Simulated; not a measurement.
**7Li NMR of paramagnetic Li2VP2O8**

Wanted: contact shifts and dipolar anisotropies of 7Li, 31P and 17O in paramagnetic Li2VP2O8 at 330 K.

Main program and level: unnamed code; DFT, PBEsol+U, plane-wave PAW, default files (PAW set soft_2), collinear spin, scalar-relativistic.

## (1) The structure

Symmetry: P2_1, No. 4, monoclinic system. Conventional cell: a = 5.047 Å, b = 8.343 Å, c = 7.004 Å, α = 90.00°, β = 98.20°, γ = 90.00°. Nearest to V lie 6 O at 1.80 to 2.06 Å. Nearest to P lie 4 O at 1.50 to 1.59 Å. Nearest to P lie 4 O at 1.50 to 1.58 Å. O has 1 P at 1.58 Å and 1 V at 1.90 Å and 1 Li at 2.24 Å nearest. O has 1 P at 1.59 Å and 1 V at 1.80 Å nearest. Nearest to O lie 1 P at 1.56 Å and 1 V at 2.00 Å and 1 Li at 2.41 Å. Farther neighbours and most contacts between anions are not listed.

The cell is a computed entry of the Materials Project; it need not be the form that is stable at ambient conditions. The atoms were relaxed beforehand at this level of theory at fixed cell, with all moments parallel.

## (2) Saturated spin state

With all V moments parallel, the spin density at each nucleus is that of the fully magnetised paramagnet. A Hubbard U holds the open shell closer to the ion than the plain functional does, which changes how much spin reaches the ligands.

File input.yaml:

```yaml
crystal:
  lattice:
    - [5.046749, 0.0, 0.0]
    - [0.0, 8.342513, 0.0]
    - [-0.999522, 0.0, 6.932307]
  atoms:
    - { symbol: V, position: [0.2448160226, 0.5024575088, 0.7406064553], spin: 1.0 }
    - { symbol: V, position: [0.7551839774, 0.0024575088, 0.2593935447], spin: 1.0 }
    - { symbol: P, position: [0.6861323297, 0.6805849515, 0.5238213692] }
    - { symbol: P, position: [0.197892766, 0.8220329842, 0.0242968574] }
    - { symbol: P, position: [0.3138676703, 0.1805849515, 0.4761786308] }
    - { symbol: P, position: [0.802107234, 0.3220329842, 0.9757031426] }
    - { symbol: O, position: [0.491195236, 0.8748412162, 0.111114783] }
    - { symbol: O, position: [0.508804764, 0.3748412162, 0.888885217] }
    - { symbol: O, position: [0.0250883684, 0.1081461066, 0.403235132] }
    - { symbol: O, position: [0.9749116316, 0.6081461066, 0.596764868] }
    - { symbol: O, position: [0.218979712, 0.6411702451, 0.9708805778] }
    - { symbol: O, position: [0.781020288, 0.1411702451, 0.0291194222] }
    - { symbol: O, position: [0.7236883882, 0.862807491, 0.4931375407] }
    - { symbol: O, position: [0.4753068838, 0.1534865928, 0.306359945] }
    - { symbol: O, position: [0.2763116118, 0.362807491, 0.5068624593] }
    - { symbol: O, position: [0.8983000523, 0.4312054081, 0.142273761] }
    - { symbol: O, position: [0.4366773403, 0.1006906266, 0.659486723] }
    - { symbol: O, position: [0.5633226597, 0.6006906266, 0.340513277] }
    - { symbol: O, position: [0.0081978549, 0.8277669643, 0.1820271308] }
    - { symbol: O, position: [0.9918021451, 0.3277669643, 0.8179728692] }
    - { symbol: O, position: [0.5246931162, 0.6534865928, 0.693640055] }
    - { symbol: O, position: [0.1016999477, 0.9312054081, 0.857726239] }
    - { symbol: Li, position: [0.2787062618, 0.1443883117, 0.8806763655] }
    - { symbol: Li, position: [0.7212937382, 0.6443883117, 0.1193236345] }
    - { symbol: Li, position: [0.7614381044, 0.9925805932, 0.733181032] }
    - { symbol: Li, position: [0.2385618956, 0.4925805932, 0.266818968] }
magnetization:
  spin_polarized: true
kpoints:
  mp_grid: { grid: [4, 3, 3] }
scf:
  lower_state_search: "off"
  occupations: { method: fermi_dirac, width: 0.02 }
hamiltonian:
  xc: pbesol
  hubbard: [{ species: V, l: d, u_eff: 3.25 }]
output:
  efg:
    contact_densities: true
    quadrupole_moments_barn: { V: -0.052, O: -0.02558, Li: -0.0401 }
  forces: false
  write_density: true
  write_potential: true
  elf: true
  volumetric_format: npy
```

On the command line:

```sh
$ dft run input.yaml --threads 4 --pin off --max-ram 16384MiB --backend cpu --events-out ev --progress --plain --runs-dir out
```

Numbers of over 12 decimals in the logs are rounded to 6 here.

What it wrote:

```text
[a pick of lines, long numbers rounded; other set-up, energy and force rows are left out]
Functional definition: PBEsol
Crystal: 26 atoms, lattice volume = 291.868 Å³
Basis set: ecut = 420 eV, 5715 PW (Γ)
Symmetry: 2 space group operations
Magnetic group: BNS 4.7 (UNI 14), of the structure as read, at distance tolerance 6.6e-5 Å
k-points: 14 of 36 (time reversal used)
Functional: x = pbesol(κ = 0.804, μ = 0.123457), c = pbesol(β = 0.046)
SCF iter   1: F=—  HF=-18539.839501 eV  |F-HF|=—  |Δ(HF+E_count)|=         —  Δρ=7.28e-2 (↑7.28e-2 ↓5.28e-2)  dr2=6.39e1  dr2_m=8.71e-1  M=2.000 μB ∫|m|=3.885 μB  β_m=1.00  ethr=3.10e-3  ⟨swp⟩=7.0  Hψ=13089  notcnv=0  defer=91
preconditioner: auto → Resta (q_TF=auto, 2.453 Å⁻¹)  ε∞=4.0  [insulator: Δε(μ)=0.261 eV  Ē_g=14.310 eV  σ=0.020 eV  W_gap=1.00  n_scr=68 (ndim 8)  ℏωp=24.8 eV  f_vac=0.025  D(μ)=0.04/eV (n_scr^D=0)  ε∞_Penn≈4.0]
SCF iter   2: F=—  HF=-18532.542986 eV  |F-HF|=—  |Δ(HF+E_count)|=    7.30e0  Δρ=4.37e-2 (↑4.37e-2 ↓3.19e-2)  dr2=1.46e1  dr2_m=2.67e-1  M=2.000 μB ∫|m|=2.892 μB  β_m=0.30  ethr=3.10e-3  ⟨swp⟩=3.7  Hψ=6045  notcnv=0  defer=538
SCF iter   3: F=—  HF=-18530.676129 eV  |F-HF|=—  |Δ(HF+E_count)|=    1.87e0  Δρ=2.06e-2 (↑2.06e-2 ↓1.79e-2)  dr2=3.66e0  dr2_m=6.40e-2  M=2.000 μB ∫|m|=3.152 μB  β_m=0.30  ethr=3.10e-3  ⟨swp⟩=2.8  Hψ=4829  notcnv=0  defer=539
SCF iter   4: F=—  HF=-18530.361882 eV  |F-HF|=—  |Δ(HF+E_count)|=   3.14e-1  Δρ=1.23e-2 (↑1.18e-2 ↓1.23e-2)  dr2=1.10e0  dr2_m=2.61e-2  M=2.000 μB ∫|m|=3.189 μB  β_m=1.00  ethr=2.38e-3  ⟨swp⟩=3.3  Hψ=5128  notcnv=0  defer=555
SCF iter   5: F=—  HF=-18530.537291 eV  |F-HF|=—  |Δ(HF+E_count)|=   1.75e-1  Δρ=1.14e-2 (↑1.14e-2 ↓5.49e-3)  dr2=1.13e0  dr2_m=2.72e-2  M=2.000 μB ∫|m|=2.850 μB  β_m=0.30  ethr=7.16e-4  ⟨swp⟩=3.0  Hψ=4577  notcnv=0  defer=559
SCF iter   6: F=—  HF=-18530.485404 eV  |F-HF|=—  |Δ(HF+E_count)|=   5.19e-2  Δρ=2.20e-3 (↑2.20e-3 ↓1.85e-3)  dr2=3.53e-2  dr2_m=4.17e-3  M=2.000 μB ∫|m|=2.929 μB  β_m=1.00  ethr=7.16e-4  ⟨swp⟩=2.9  Hψ=3797  notcnv=0  defer=558
SCF iter   7: F=—  HF=-18530.537751 eV  |F-HF|=—  |Δ(HF+E_count)|=   5.23e-2  Δρ=1.68e-3 (↑1.50e-3 ↓1.68e-3)  dr2=2.90e-2  dr2_m=9.42e-5  M=2.000 μB ∫|m|=2.904 μB  β_m=0.30  ethr=2.29e-5  ⟨swp⟩=3.0  Hψ=4161  notcnv=0  defer=558
SCF iter   8: F=—  HF=-18530.561434 eV  |F-HF|=—  |Δ(HF+E_count)|=   2.37e-2  Δρ=7.70e-4 (↑7.70e-4 ↓5.87e-4)  dr2=1.51e-3  dr2_m=7.95e-4  M=2.000 μB ∫|m|=2.852 μB  β_m=0.30  ethr=1.88e-5  ⟨swp⟩=2.5  Hψ=4557  notcnv=0  defer=558
SCF iter   9: F=—  HF=-18530.572969 eV  |F-HF|=—  |Δ(HF+E_count)|=   1.15e-2  Δρ=7.27e-4 (↑7.27e-4 ↓5.65e-4)  dr2=9.44e-4  dr2_m=8.82e-4  M=2.000 μB ∫|m|=2.826 μB  β_m=0.65  ethr=9.80e-7  ⟨swp⟩=2.1  Hψ=3873  notcnv=0  defer=559
SCF iter  10: F=—  HF=-18530.588199 eV  |F-HF|=—  |Δ(HF+E_count)|=   1.52e-2  Δρ=4.76e-4 (↑4.76e-4 ↓4.31e-4)  dr2=2.50e-4  dr2_m=4.72e-4  M=2.000 μB ∫|m|=2.729 μB  β_m=0.82  ethr=6.13e-7  ⟨swp⟩=2.7  Hψ=5182  notcnv=0  defer=559
[...]
SCF iter  14: F=—  HF=-18530.589385 eV  |F-HF|=—  |Δ(HF+E_count)|=   4.12e-5  Δρ=9.04e-5 (↑9.04e-5 ↓5.93e-5)  dr2=4.21e-5  dr2_m=3.69e-6  M=2.000 μB ∫|m|=2.671 μB  β_m=0.99  ethr=2.87e-8  ⟨swp⟩=2.0  Hψ=4511  notcnv=0  defer=559
SCF iter  15: F=—  HF=-18530.589463 eV  |F-HF|=—  |Δ(HF+E_count)|=   7.78e-5  Δρ=1.55e-4 (↑1.55e-4 ↓1.09e-4)  dr2=1.99e-4  dr2_m=3.19e-6  M=2.000 μB ∫|m|=2.673 μB  β_m=0.68  ethr=2.74e-8  ⟨swp⟩=2.0  Hψ=4551  notcnv=0  defer=559  recentre
SCF iter  16: F=—  HF=-18530.589451 eV  |F-HF|=—  |Δ(HF+E_count)|=   1.18e-5  Δρ=2.96e-5 (↑2.96e-5 ↓2.03e-5)  dr2=3.79e-6  dr2_m=7.70e-7  M=2.000 μB ∫|m|=2.671 μB  β_m=0.75  ethr=2.74e-8  ⟨swp⟩=2.0  Hψ=4569  notcnv=0  defer=559
SCF iter  17: F=—  HF=-18530.589463 eV  |F-HF|=—  |Δ(HF+E_count)|=   1.25e-5  Δρ=1.42e-5 (↑1.42e-5 ↓1.22e-5)  dr2=1.10e-6  dr2_m=1.27e-7  M=2.000 μB ∫|m|=2.671 μB  β_m=0.69  ethr=2.46e-9  ⟨swp⟩=2.5  Hψ=4750  notcnv=0  defer=563
SCF iter  18: F=—  HF=-18530.589464 eV  |F-HF|=—  |Δ(HF+E_count)|=   3.85e-7  Δρ=4.84e-6 (↑3.73e-6 ↓4.84e-6)  dr2=1.27e-7  dr2_m=1.89e-8  M=2.000 μB ∫|m|=2.671 μB  β_m=0.73  ethr=7.15e-10  ⟨swp⟩=2.0  Hψ=4434  notcnv=0  defer=563
iter 19 met the thresholds in force, and the SCF goes on: an eigenvalue changes by 0.58 meV, over its tolerance of 0.50 meV (output.eigenvalues, Limitations)
SCF iter  19: F=-18530.589464 eV  HF=-18530.589464 eV  |F-HF|=1.62e-8  |Δ(HF+E_count)|=   5.02e-8  Δρ=2.59e-6 (↑2.59e-6 ↓1.30e-6)  dr2=3.58e-8  dr2_m=3.36e-9  M=2.000 μB ∫|m|=2.672 μB  β_m=0.74  ethr=6.49e-11  ⟨swp⟩=15.1  Hψ=14814  notcnv=0
iter 20 met the thresholds in force, and the SCF goes on: an eigenvalue changes by 0.07 meV, over its tolerance of 0.06 meV (output.eigenvalues, Limitations)
SCF iter  20: F=-18530.589464 eV  HF=-18530.589464 eV  |F-HF|=7.71e-10  |Δ(HF+E_count)|=   8.39e-9  Δρ=1.18e-6 (↑1.18e-6 ↓7.89e-7)  dr2=6.56e-9  dr2_m=8.65e-10  M=2.000 μB ∫|m|=2.672 μB  β_m=1.00  ethr=2.32e-11  ⟨swp⟩=1.1  Hψ=7000  notcnv=0
SCF iter  21: F=-18530.589464 eV  HF=-18530.589464 eV  |F-HF|=8.45e-8  |Δ(HF+E_count)|=   1.90e-8  Δρ=2.93e-6 (↑2.93e-6 ↓2.31e-6)  dr2=9.22e-8  dr2_m=5.52e-10  M=2.000 μB ∫|m|=2.672 μB  ethr=4.26e-12  ⟨swp⟩=1.5  Hψ=8123  notcnv=0
SCF 1 converged in 21 iterations: F = -18530.589464 eV  dr2 = 9.22e-8
[...]
electrostatic potential = -619.109035 V   contact ρ = 2142.262438 e/Å³   contact ρ_s (e/Å³): all electrons -0.071622, valence -0.122739
  atom   9  O  V_zz =    +9.052653   η = 0.1206   by run symmetry: allowed   C_q = -5.5993 MHz
            electrostatic potential = -618.854120 V   contact ρ = 2142.687817 e/Å³   contact ρ_s (e/Å³): all electrons -0.104603, valence -0.196461
  atom  10  O  V_zz =    +9.052653   η = 0.1206   by run symmetry: allowed   C_q = -5.5993 MHz
            electrostatic potential = -618.854120 V   contact ρ = 2142.687817 e/Å³   contact ρ_s (e/Å³): all electrons -0.104603, valence -0.196461
  atom  11  O  V_zz =   +10.163017   η = 0.2391   by run symmetry: allowed   C_q = -6.2860 MHz
            electrostatic potential = -619.385085 V   contact ρ = 2142.413471 e/Å³   contact ρ_s (e/Å³): all electrons -0.035411, valence -0.040560
  atom  12  O  V_zz =   +10.163017   η = 0.2391   by run symmetry: allowed   C_q = -6.2860 MHz
            electrostatic potential = -619.385085 V   contact ρ = 2142.413471 e/Å³   contact ρ_s (e/Å³): all electrons -0.035411, valence -0.040560
  atom  13  O  V_zz =   +10.111341   η = 0.3297   by run symmetry: allowed   C_q = -6.2541 MHz
            electrostatic potential = -619.440240 V   contact ρ = 2142.240476 e/Å³   contact ρ_s (e/Å³): all electrons -0.039501, valence -0.053256
  atom  14  O  V_zz =    +9.459787   η = 0.2071   by run symmetry: allowed   C_q = -5.8511 MHz
            electrostatic potential = -619.355222 V   contact ρ = 2142.853906 e/Å³   contact ρ_s (e/Å³): all electrons -0.026783, valence -0.048416
  atom  15  O  V_zz =   +10.111341   η = 0.3297   by run symmetry: allowed   C_q = -6.2541 MHz
            electrostatic potential = -619.440240 V   contact ρ = 2142.240476 e/Å³   contact ρ_s (e/Å³): all electrons -0.039501, valence -0.053256
  atom  16  O  V_zz =    +7.832817   η = 0.4119   by run symmetry: allowed   C_q = -4.8448 MHz
            electrostatic potential = -620.305652 V   contact ρ = 2142.877501 e/Å³   contact ρ_s (e/Å³): all electrons +0.009727, valence +0.001713
  atom  17  O  V_zz =    +8.030366   η = 0.2434   by run symmetry: allowed   C_q = -4.9670 MHz
            electrostatic potential = -620.252596 V   contact ρ = 2142.620121 e/Å³   contact ρ_s (e/Å³): all electrons +0.005618, valence -0.007447
  atom  18  O  V_zz =    +8.030366   η = 0.2434   by run symmetry: allowed   C_q = -4.9670 MHz
            electrostatic potential = -620.252596 V   contact ρ = 2142.620121 e/Å³   contact ρ_s (e/Å³): all electrons +0.005618, valence -0.007447
  atom  19  O  V_zz =    +9.356680   η = 0.3307   by run symmetry: allowed   C_q = -5.7873 MHz
            electrostatic potential = -619.445337 V   contact ρ = 2142.697960 e/Å³   contact ρ_s (e/Å³): all electrons -0.028771, valence -0.038787
  atom  20  O  V_zz =    +9.356680   η = 0.3307   by run symmetry: allowed   C_q = -5.7873 MHz
            electrostatic potential = -619.445337 V   contact ρ = 2142.697960 e/Å³   contact ρ_s (e/Å³): all electrons -0.028771, valence -0.038787
  atom  21  O  V_zz =    +9.459787   η = 0.2071   by run symmetry: allowed   C_q = -5.8511 MHz
            electrostatic potential = -619.355222 V   contact ρ = 2142.853906 e/Å³   contact ρ_s (e/Å³): all electrons -0.026783, valence -0.048416
  atom  22  O  V_zz =    +7.832817   η = 0.4119   by run symmetry: allowed   C_q = -4.8448 MHz
            electrostatic potential = -620.305652 V   contact ρ = 2142.877501 e/Å³   contact ρ_s (e/Å³): all electrons +0.009727, valence +0.001713
  atom  23  Li V_zz =    +0.188241   η = 0.2226   by run symmetry: allowed   C_q = -0.1825 MHz
            electrostatic potential = -167.835447 V   contact ρ = 92.939244 e/Å³   contact ρ_s (e/Å³): all electrons +0.000377, valence +0.000370
  atom  24  Li V_zz =    +0.188241   η = 0.2226   by run symmetry: allowed   C_q = -0.1825 MHz
            electrostatic potential = -167.835447 V   contact ρ = 92.939244 e/Å³   contact ρ_s (e/Å³): all electrons +0.000377, valence +0.000370
  atom  25  Li V_zz =    +0.358575   η = 0.8527   by run symmetry: allowed   C_q = -0.3477 MHz
            electrostatic potential = -168.222071 V   contact ρ = 93.010747 e/Å³   contact ρ_s (e/Å³): all electrons +0.000140, valence +0.000124
  atom  26  Li V_zz =    +0.358575   η = 0.8527   by run symmetry: allowed   C_q = -0.3477 MHz
            electrostatic potential = -168.222071 V   contact ρ = 93.010747 e/Å³   contact ρ_s (e/Å³): all electrons +0.000140, valence +0.000124
--- Band table (eV; the first three rows and the last of 28) ---
  k-point 0 ↑: bands = ["-61.3693", "-61.3693", "-38.2445", "-38.2443", "-37.9158", "-37.9158", "-35.5449", "-35.5449", "-35.1041", "-35.1041", "-35.0934", "-35.0934", "-16.4337", "-16.1599", "-16.0676", "-16.0463", "-14.1108", "-13.8353", "-13.7781", "-13.7538", "-13.7208", "-13.7136", "-13.6150", "-13.5411", "-13.5390", "-13.4249", "-13.3378", "-13.2990", "-4.7097", "-4.2723", "-3.7622", "-3.5976", "-2.3995", "-2.2 [...]
  k-point 1 ↑: bands = ["-61.3693", "-61.3693", "-38.2445", "-38.2443", "-37.9158", "-37.9158", "-35.5449", "-35.5449", "-35.1041", "-35.1041", "-35.0934", "-35.0934", "-16.3623", "-16.1828", "-16.1332", "-16.0507", "-14.0287", "-13.8757", "-13.7845", "-13.7528", "-13.7324", "-13.7124", "-13.6317", "-13.5540", "-13.5092", "-13.3937", "-13.3496", "-13.3203", "-4.5761", "-4.3216", "-3.8466", "-3.7164", "-2.2930", "-2.1 [...]
  k-point 2 ↑: bands = ["-61.3693", "-61.3693", "-38.2444", "-38.2444", "-37.9158", "-37.9158", "-35.5449", "-35.5449", "-35.1041", "-35.1041", "-35.0934", "-35.0934", "-16.3801", "-16.2523", "-16.0439", "-16.0417", "-14.0259", "-13.8885", "-13.7739", "-13.7531", "-13.7213", "-13.7195", "-13.5997", "-13.5656", "-13.5162", "-13.4557", "-13.3321", "-13.3107", "-4.5587", "-4.3220", "-3.7974", "-3.7389", "-2.3226", "-2.2 [...]
  k-point 13 ↓: bands = ["-60.2748", "-60.2748", "-38.2441", "-38.2441", "-37.9157", "-37.9157", "-35.0014", "-35.0014", "-33.7836", "-33.7836", "-33.7189", "-33.7189", "-16.2025", "-16.1898", "-16.0847", "-16.0564", "-14.2362", "-14.1826", "-13.8426", "-13.8270", "-13.7345", "-13.7276", "-13.6143", "-13.5683", "-13.5015", "-13.4730", "-13.3065", "-13.2601", "-4.1576", "-4.0598", "-3.6400", "-3.5218", "-2.4422", "-2. [...]
Occupation matrices written to <dir>
[key lines of the parts left out:]
SCF converged after 21 iterations
Magnetization: 2.0000 μB (78.0000 up, 76.0000 down)
Free energy (F): -18530.589464 eV
Fermi energy:    4.896945 eV
```

Run time: 51 s. Hardware: 4 threads of Intel Xeon 6975P-C (Granite Rapids), shared host; peak memory 1.4 GiB.

The cell holds 2.00 μB on 2 V, so S = 0.50. The contact field is B = (2μ₀/3) μB ρ_s, 7.769 T for 1 e/Å³, and A_iso = γB/(2πS) sums over all ions. The valence part leaves out the polarisation of the shells that the files keep in the core (H has none; for Li and Na most or all inner electrons count as valence):

```
 site  atom  atoms in cell                                         links to V  field (T)  valence part (T)  A_iso (MHz)
Li(1)    23              2                       1 V through links of 98° (2)    0.00293           0.00287       0.0969
Li(2)    25              2               2 V through links of 111 to 113° (2)    0.00108            9.6e-4       0.0359
 P(1)     3              2         3 V through links of 134° (2) and 161° (1)       1.31              1.29         45.4
 P(2)     4              2  3 V through links of 132 to 140° (2) and 156° (1)      0.941             0.921         32.5
 O(1)     7              2                            bonded to 1 V at 1.90 Å     -0.556            -0.954         6.43
 O(2)     9              2                            bonded to 1 V at 1.80 Å     -0.813             -1.53         9.39
 O(3)    11              2                            bonded to 1 V at 2.00 Å     -0.275            -0.315         3.18
 O(4)    13              2                            bonded to 1 V at 2.03 Å     -0.307            -0.414         3.54
 O(5)    14              2                            bonded to 1 V at 1.96 Å     -0.208            -0.376         2.40
 O(6)    16              2                                  no V within 3.2 Å     0.0756            0.0133       -0.873
 O(7)    17              2                                  no V within 3.2 Å     0.0436           -0.0579       -0.504
 O(8)    19              2                            bonded to 1 V at 2.06 Å     -0.224            -0.301         2.58
```

Spin density in the bc plane at fractional x = 0.276, with atoms of V and P and O and Li within 0.2 Å of it.

Values in e/Å³, 10 rows by 16 columns, each cell a mean:
```
0.0 0.0 0.0 0.0 0.0 0.0 0.0 0.0 0.0 0.0 0.0 0.0 0.0 0.0 0.0 0.0
0.0 0.0 0.0 0.0 0.0 0.0 0.0 0.1 0.2 0.1 0.0 0.0 0.0 0.0 0.0 0.0
0.0 0.0 0.0 0.0 0.0 0.0 0.1 0.5 1.0 0.4 0.0 0.0 0.0 0.0 0.0 0.0
0.0 0.0 0.0 0.0 0.0 0.0 0.0 0.1 0.4 0.1 0.0 0.0 0.0 0.0 0.0 0.0
0.0 0.0 0.0 0.0 0.0 0.0 0.0 0.0 0.0 0.0 0.0 0.0 0.0 0.0 0.0 0.0
0.0 0.0 0.0 0.0 0.0 0.0 0.0 0.0 0.0 0.0 0.0 0.0 0.0 0.0 0.0 0.0
0.0 0.0 0.0 0.0 0.0 0.0 0.0 0.0 0.0 0.0 0.0 0.0 0.0 0.0 0.0 0.0
0.0 0.0 0.0 0.0 0.0 0.0 0.0 0.0 0.0 0.0 0.0 0.0 0.0 0.0 0.0 0.0
0.0 0.0 0.0 0.0 0.0 0.0 0.0 0.0 0.0 0.0 0.0 0.0 0.0 0.0 0.0 0.0
0.0 0.0 0.0 0.0 0.0 0.0 0.0 0.0 0.0 0.0 0.0 0.0 0.0 0.0 0.0 0.0
```
Columns run along b (8.3 Å), rows up along c (7.0 Å). Atoms in or near the plane, at fractional coordinates: V at (0.50, 0.74), P at (0.18, 0.48), O at (0.36, 0.51), Li at (0.14, 0.88), Li at (0.49, 0.27).

(Part 1 of 2 ends here.)

[Logs are printed without paths, hosts, clocks, repeated set-up lines and the standing remarks that a program may print on its own settings, such as how far it seeks lower states.]

[Hosts, paths, dates, database ids (printed as entryN), source tags and the programs' standing remarks are cut or masked in the printed files.]
